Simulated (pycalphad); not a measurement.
An equivalent pycalphad script:

```python
from pycalphad import Database, equilibrium, calculate, variables as v
import numpy as np
db = Database('COST507.tdb')
comps = ['MN', 'TI', 'VA']
phases = ['ALPHA_TIMN', 'BCC_A2', 'BETA_TIMN', 'CBCC_A12', 'CUB_A13', 'FCC_A1', 'HCP_A3', 'LAVES_C14', 'LIQUID', 'MN3TI', 'MN4TI']
eq = equilibrium(db, comps, phases, {v.X('TI'): 0.4315, v.T: np.arange(2150, 499, -75), v.P: 101325, v.N: 1}, output=['HM', 'SM'])
```

Computed with pycalphad from the COST 507 light-alloy database (1999), at 1 atm. The data set is of 1999 and partly superseded. Amounts are mole fractions of atoms. Diffusion is slow at the low end, where real alloys seldom reach equilibrium.

Results at three of the temperatures:

```
T = 1775.00 K, P = 101325 Pa, N = 1 mol of atoms
G = -120355 J/mol, H = 61363 J/mol, S = 102.38 J/(mol K)  (SER reference)
chemical potentials (J/mol): Mn -123861, Ti -115735
phase             fraction      x(Mn)      x(Ti)
LIQUID              1.0000     0.5685     0.4315
```

```
T = 1100.00 K, P = 101325 Pa, N = 1 mol of atoms
G = -61692 J/mol, H = 19108 J/mol, S = 73.45 J/(mol K)  (SER reference)
chemical potentials (J/mol): Mn -66134, Ti -55840
phase             fraction      x(Mn)      x(Ti)
BETA_TIMN           0.5300     0.5150     0.4850
LAVES_C14           0.4700     0.6288     0.3712
```

```
T = 575.00 K, P = 101325 Pa, N = 1 mol of atoms
G = -28596 J/mol, H = 867 J/mol, S = 51.24 J/(mol K)  (SER reference)
chemical potentials (J/mol): Mn -34059, Ti -21399
phase             fraction      x(Mn)      x(Ti)
ALPHA_TIMN          0.5731     0.5000     0.5000
LAVES_C14           0.4269     0.6605     0.3395
```

Changes of the phase set, refined by bisection:

```tsv
T (°C)	phases above	phases below
1311.1	LIQUID	LAVES_C14 + LIQUID
1227.0	LAVES_C14 + LIQUID	BETA_TIMN + LAVES_C14
798.1	BETA_TIMN + LAVES_C14	ALPHA_TIMN + LAVES_C14
```

Database names, with the compositions (at.%) that they take in these runs: LAVES_C14: Mn 60-66 Ti 34-40; BETA_TIMN: Mn 52 Ti 48; ALPHA_TIMN: Mn 50 Ti 50.
